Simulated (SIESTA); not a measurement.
# A self-consistent single point of RbMg₆Sn (Amm2, 8 atoms in the cell) with SIESTA

Method of the run: GGA PBEsol, numerical atomic orbitals TZP, PseudoDojo PBEsol standard norm-conserving potentials (rewritten from UPF to PSML) run with SIESTA 5.4.2.

Input as run:

```
# files in the folder: Rb.psml Mg.psml Sn.psml (PseudoDojo PBEsol standard)
SystemName  RbMg6Sn
SystemLabel rbmg6sn

NumberOfAtoms                8
NumberOfSpecies              3
%block ChemicalSpeciesLabel
  1 37 Rb
  2 12 Mg
  3 50 Sn
%endblock ChemicalSpeciesLabel
LatticeConstant              1.0 Ang
%block LatticeVectors
     5.350277000    0.000000000    0.000000000
     0.000000000    3.611714000    6.245141000
     0.000000000   -3.611714000    6.245141000
%endblock LatticeVectors
AtomicCoordinatesFormat      ScaledCartesian
%block AtomicCoordinatesAndAtomicSpecies
     2.675138500    0.000000000    8.337388138  1
     0.000000000   -2.048347478    7.163301630  2
     0.000000000    2.048347478    7.163301630  2
     0.000000000   -0.000000000    4.152269348  2
     2.675138500   -1.866606029    5.229805976  2
     2.675138500    1.866606029    5.229805976  2
     2.675138500   -0.000000000    2.015681709  2
     0.000000000    0.000000000   10.669448690  3
%endblock AtomicCoordinatesAndAtomicSpecies

XC.functional                GGA
XC.authors                   PBEsol
PAO.BasisSize                TZP
PAO.EnergyShift              0.01 Ry
MeshCutoff                   350 Ry
%block kgrid.MonkhorstPack
    4   0   0  0.0
    0   3   0  0.0
    0   0   3  0.0
%endblock kgrid.MonkhorstPack
OccupationFunction           FD
ElectronicTemperature        1160.45 K

MaxSCFIterations             150
SCF.Mixer.Method             Pulay
SCF.Mixer.Weight             0.25
SCF.Mixer.History            6
SCF.DM.Tolerance             1.0E-04
Diag.ParallelOverK           true
WriteForces                  true
```

Output, abridged:

```
reinit: Reading from file input.fdf

reinit: System Name: RbMg6Sn
reinit: System Label: rbmg6sn

coor:   Atomic-coordinates input format  =     Cartesian coordinates
coor:                                          (in units of alat)

siesta: Atomic coordinates (Bohr) and species
siesta:      5.05528   0.00000  15.75538  1        1
siesta:      0.00000  -3.87082  13.53668  2        2
siesta:      0.00000   3.87082  13.53668  2        3
siesta:      0.00000  -0.00000   7.84665  2        4
siesta:      5.05528  -3.52737   9.88290  2        5
siesta:      5.05528   3.52737   9.88290  2        6
siesta:      5.05528  -0.00000   3.80909  2        7
siesta:      0.00000   0.00000  20.16234  3        8

siesta: System type = bulk

initatomlists: Number of atoms, orbitals, and projectors:      8    92    98

siesta: ******************** Simulation parameters ****************************
redata: Spin configuration                          = none
redata: Time-Reversal Symmetry                      = T
redata: Number of Atomic Species                    =        3
redata: Mesh Cutoff                                 =   350.0000 Ry
redata: Net charge of the system                    =     0.0000 |e|
redata: Min. number of SCF Iter                     =        0
redata: Max. number of SCF Iter                     =      150
redata: SCF convergence failure will abort job
redata: SCF mix quantity                            = Hamiltonian
redata: Mix DM or H after convergence               =   F
redata: Recompute H after scf cycle                 =   F
redata: Mix DM in first SCF step                    =   T
redata: No kicks to SCF
redata: DM Mixing Weight for Kicks                  =     0.5000
redata: Require Harris convergence for SCF          =   F
redata: Harris energy tolerance for SCF             =     0.000100 eV
redata: Require DM convergence for SCF              =   T
redata: DM tolerance for SCF                        =     0.000100
redata: Require EDM convergence for SCF             =   F
redata: EDM tolerance for SCF                       =     0.001000 eV
redata: Require H convergence for SCF               =   T
redata: Hamiltonian tolerance for SCF               =     0.001000 eV
redata: Require (free) Energy convergence for SCF   =   F
redata: (free) Energy tolerance for SCF             =     0.000100 eV
redata: Using DFT-D3 dispersion                     =   F
redata: Using Saved Data (generic)                  =   F
redata: Method of Calculation                       = Diagonalization
redata: Electronic Temperature                      =  1160.4500 K
redata: Number of TDED substeps                     =        3
redata: Dynamics option                             = Single-point calculation
redata: Save all siesta data in one NC              =   F
redata: ***********************************************************************

%block SCF.Mixers
  Pulay
%endblock SCF.Mixers

%block SCF.Mixer.Pulay
  # Mixing method
  method pulay
  variant stable

  # Mixing options
  weight 0.2500
  weight.linear 0.2500
  history 6
%endblock SCF.Mixer.Pulay

DM_history_depth set to one: no extrapolation allowed by default for geometry relaxation
Size of DM history Fstack: 1
Total number of electrons:    83.000000
Total ionic charge:    83.000000

* ProcessorY, Blocksize:    1  64

* Orbital distribution balance (max,min):    92    92

k-point displ. along   1 input, could be:     0.00    0.50
 Kpoints in:           24 . Kpoints trimmed:           20

siesta: k-grid: Number of k-points = 20
siesta: k-points from Monkhorst-Pack grid
siesta: k-cutoff (effective) =    10.701 Ang
siesta: k-point supercell and displacements
siesta: k-grid:     4     0     0      0.000
siesta: k-grid:     0     3     0      0.000
siesta: k-grid:     0     0     3      0.000

diag: Algorithm                                     = D&C
diag: Parallel over k                               =   F
diag: Use parallel 2D distribution                  =   F
diag: Parallel block-size                           = 64
diag: Parallel distribution                         =     1 x     1
diag: Used triangular part                          = Lower
diag: Absolute tolerance                            =  0.100E-15
diag: Orthogonalization factor                      =  0.100E-05
diag: Memory factor                                 =  1.0000

superc: Internal auxiliary supercell:     5 x     3 x     3  =      45
superc: Number of atoms, orbitals, and projectors:    360   4140   4410

                        Single-point calculation

superc: Internal auxiliary supercell:     5 x     3 x     3  =      45
superc: Number of atoms, orbitals, and projectors:    360   4140   4410

outcell: Unit cell vectors (Ang):
        5.350277    0.000000    0.000000
        0.000000    3.611714    6.245141
        0.000000   -3.611714    6.245141

outcell: Cell vector modules (Ang)   :    5.350277    7.214310    7.214310
outcell: Cell angles (23,13,12) (deg):     60.0836     90.0000     90.0000
outcell: Cell volume (Ang**3)        :    241.3581
new_DM -- step:     1
Initializing Density Matrix...

Attempting to read DM from file... Failed...
DM filled with atomic data:

InitMesh: MESH = 64 x 72 x 72 = 331776
InitMesh: Mesh cutoff (required, used) =   350.000   366.425 Ry

stepf: Fermi-Dirac step function

        iscf     Eharris(eV)        E_KS(eV)     FreeEng(eV)     dDmax    Ef(eV) dHmax(eV)
   scf:    1   -12542.488965   -12549.650182   -12549.772971  1.045151 -3.178808  4.725340
   scf:    2   -12550.655683   -12550.320220   -12550.458376  0.140749 -3.187511  2.817547
   scf:    3   -12550.533799   -12550.431434   -12550.574251  0.061963 -3.224160  1.726639
   scf:    4   -12550.534374   -12550.488768   -12550.635567  0.088060 -3.285089  0.138731
   scf:    5   -12550.491093   -12550.490133   -12550.636438  0.003985 -3.289106  0.072529
   scf:    6   -12550.490848   -12550.490520   -12550.636617  0.007191 -3.290556  0.009285
   scf:    7   -12550.490573   -12550.490547   -12550.636620  0.000263 -3.290933  0.006099
   scf:    8   -12550.490536   -12550.490541   -12550.636621  0.000186 -3.291103  0.001681
   scf:    9   -12550.490540   -12550.490541   -12550.636621  0.000079 -3.291215  0.000452

SCF Convergence by DM+H criterion
max |DM_out - DM_in|         :     0.0000792384
max |H_out - H_in|      (eV) :     0.0004517966
SCF cycle converged after 9 iterations

Using DM_out to compute the final energy and forces

siesta: E_KS(eV) =           -12550.4905

siesta: E_KS - E_eggbox =    -12550.4905

siesta: Atomic forces (eV/Ang):
     1    0.000000    0.000000    0.059777
     2    0.000000   -0.049048   -0.039501
     3    0.000000    0.049048   -0.039501
     4    0.000000    0.000000   -0.013678
     5    0.000000   -0.137046    0.044703
     6    0.000000    0.137046    0.044703
     7    0.000000    0.000000   -0.121591
     8   -0.000000   -0.000000    0.140857
   Tot    0.000000   -0.000000    0.075769
   Max    0.140857
   Res    0.060511    sqrt( Sum f_i^2 / 3N )
   Max    0.140857    constrained

Stress tensor Voigt[x,y,z,yz,xz,xy] (kbar):       34.59       23.20       21.36       -0.00        0.00        0.00
(Free)E + p*V (eV/cell)   -12554.6112
Target enthalpy (eV/cell)   -12550.6366

siesta: Program's energy decomposition (eV):
siesta: Ebs     =     -3137.942466
siesta: Eions   =     14400.485971
siesta: Ena     =       894.078663
siesta: Ekin    =      6962.738417
siesta: Enl     =     -4026.639260
siesta: Eso     =         0.000000
siesta: Edftu   =         0.000000
siesta: DEna    =        63.998941
siesta: DUscf   =         2.400424
siesta: DUext   =         0.000000
siesta: Ex      =     -1917.016821
siesta: Ec      =      -129.564934
siesta: Exc     =     -2046.581755
siesta: Eharris =    -12550.490540
siesta: Etot    =    -12550.490541
siesta: FreeEng =    -12550.636621

siesta: Atomic forces (eV/Ang):
siesta:      1    0.000000    0.000000    0.059777
siesta:      2    0.000000   -0.049048   -0.039501
siesta:      3    0.000000    0.049048   -0.039501
siesta:      4    0.000000    0.000000   -0.013678
siesta:      5    0.000000   -0.137046    0.044703
siesta:      6    0.000000    0.137046    0.044703
siesta:      7    0.000000    0.000000   -0.121591
siesta:      8   -0.000000   -0.000000    0.140857
siesta: ----------------------------------------
siesta:    Tot    0.000000   -0.000000    0.075769

siesta: Stress tensor (static) (eV/Ang**3):
siesta:     0.021590   -0.000000   -0.000000
siesta:     0.000000    0.014482   -0.000000
siesta:     0.000000   -0.000000    0.013330

siesta: Cell volume =        241.358092 Ang**3

siesta: Pressure (static):
siesta:                Solid            Molecule  Units
siesta:          -0.00017935         -0.00020704  Ry/Bohr**3
siesta:          -0.01646757         -0.01900929  eV/Ang**3
siesta:         -26.38395096        -30.45624134  kBar
```

The run converged in 9 iterations.

The starting cell comes from a database of computed structures (which also holds hypothetical and non-ambient phases and stackings), without a prior relaxation at this level. Its lattice was rescaled by a random factor within 2.5 % of one. Values carry the incompleteness of an atom-centred basis.

Cost on one core of a shared machine: roughly 50 s.
